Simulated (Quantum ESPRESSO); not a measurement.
Field gradients of Cs$_{2}$YTlBr$_{6}$ from PBE PAW (JTH datasets; density from pw.x of a modified build of Quantum ESPRESSO, gradients reconstructed from it by a script). The input of pw.x:

```
&CONTROL
  calculation = 'scf'
  prefix = 'x'
  pseudo_dir = './pseudo'
  outdir = './out'
  tprnfor = .true.
/
&SYSTEM
  ibrav = 0
  nat = 10
  ntyp = 4
  ecutwfc = 40
  ecutrho = 160
  occupations = 'fixed'
  nbnd = 46
/
&ELECTRONS
  conv_thr = 1e-11
/
ATOMIC_SPECIES
Cs 132.905 Cs.GGA_PBE-JTH.UPF
Y 88.906 Y.GGA_PBE-JTH.UPF
Tl 204.380 Tl.GGA_PBE-JTH.UPF
Br 79.904 Br.GGA_PBE-JTH.UPF
CELL_PARAMETERS angstrom
    0.000000000000     6.022165000000     6.022165000000
    6.022165000000     0.000000000000     6.022165000000
    6.022165000000     6.022165000000     0.000000000000
ATOMIC_POSITIONS crystal
Cs     0.750000000000     0.750000000000     0.750000000000
Cs     0.250000000000     0.250000000000     0.250000000000
Y      0.000000000000     0.000000000000     0.000000000000
Tl     0.500000000000     0.500000000000     0.500000000000
Br     0.767420000000     0.232580000000     0.232580000000
Br     0.232580000000     0.767420000000     0.767420000000
Br     0.232580000000     0.767420000000     0.232580000000
Br     0.767420000000     0.232580000000     0.767420000000
Br     0.232580000000     0.232580000000     0.767420000000
Br     0.767420000000     0.767420000000     0.232580000000
K_POINTS automatic
4 4 4 0 0 0
```
The geometry is a computed Materials Project entry, not a measured one. It is Cs2YTlBr6 in Fm-3m; whether this form has been observed was not checked. Stability against distortions was not tested. The run has no spin polarisation.

Vzz is the sum of three terms, each taken along its main axis: the smooth valence density, the ions (nucleus and frozen core) with the augmentation charges of all other spheres, and the all-electron minus smooth density in the atom's own sphere. The split hangs on the datasets.  Cores are frozen. Against all-electron runs on small test molecules, this scheme's |Vzz| missed by −5 % on Br.

| site | smooth valence density | ions and other spheres | own sphere | Vzz (a.u.) |
|---|---|---|---|---|
| Br (atoms 5, 6, 7, 8, 9, 10) | -0.160 | 0.189 | [?] | [?] |

Question: Fill in the missing entries.

Answer: 
- Br (atoms 5, 6, 7, 8, 9, 10), own sphere: 1.084
- Br (atoms 5, 6, 7, 8, 9, 10), Vzz (a.u.): 1.113
